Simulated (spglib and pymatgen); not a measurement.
## Tl(FeTe)3: one structure

Tl(FeTe)3: hexagonal, a = 9.4529 Å, b = 9.4529 Å, c = 4.2519 Å, α = 90.00°, β = 90.00°, γ = 120.00°.

Question: Compute d for (1 2 -1) and (-1 3 0) and their interplanar angle.

Answer: d(1 2 -1) = 2.502 Å, d(-1 3 0) = 3.094 Å, angle between normals 50.6°; both lie in the zone [315].

Question: Give the spacings of the planes (3 -2 -1) and (2 -1 1) and the angle between them.

Answer: d(3 -2 -1) = 2.502 Å, d(2 -1 1) = 3.161 Å, angle between normals 84.6°; both lie in the zone [-3 -5 1].

Question: Give the spacings of the planes (232) and (-1 1 1) and the angle between them.

Answer: d(232) = 1.408 Å, d(-1 1 1) = 3.773 Å, angle between normals 51.2°; both lie in the zone [1 -4 5].

Coordinates from mp-3708 of the Materials Project (computed, not measured). By spglib and pymatgen, symprec 0.01 Å.
